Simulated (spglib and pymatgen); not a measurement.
Space group Imma (No. 74); a = 7.258 Å, b = 7.374 Å, c = 10.333 Å, α = β = γ = 90.00°

```tsv
atom	site	symmetry	x	y	z
Cs	4e	mm2	0.0000	0.2500	0.6186
Fe	4a	2/m..	0.0000	0.0000	0.0000
Ni	4c	.2/m.	0.2500	0.2500	0.2500
F	4e	mm2	0.0000	0.7500	0.0671
F	4e	mm2	0.0000	0.2500	0.3240
F	16j	1	0.1905	0.0534	0.1229
```

Question: What layers does a cut along (001) meet, and what is the surface unit cell?

Answer: Surface mesh 7.258 Å × 7.374 Å, angle 90.0°, area 53.52 Å². The stacking repeats (up to a lateral shift) every 5.166 Å. Layers (atoms within 0.1 Å grouped), per mesh:

```tsv
layer	height (Å)	atoms	formal charge	gap to next (Å)
1	0.00	F	-1	0.56
2	0.56	F4 Cs	-3	0.57
3	1.13	F	-1	0.69
4	1.82	Fe2	+6	0.69
5	2.51	F	-1	0.57
6	3.08	Cs F4	-3	0.56
7	3.64	F	-1	0.76
8	4.40	Ni2	+4	0.76
```

With formal charges Cs +1, Fe +3, Ni +2, F -1: every repeat unit of whole layers carries a dipole, Tasker type III (polar); the ideal cut needs charge compensation.

The structure is the DFT-relaxed one (GGA, GGA+U or r2SCAN) of Materials Project entry mp-1225937. By spglib and pymatgen, symprec 0.01 Å.
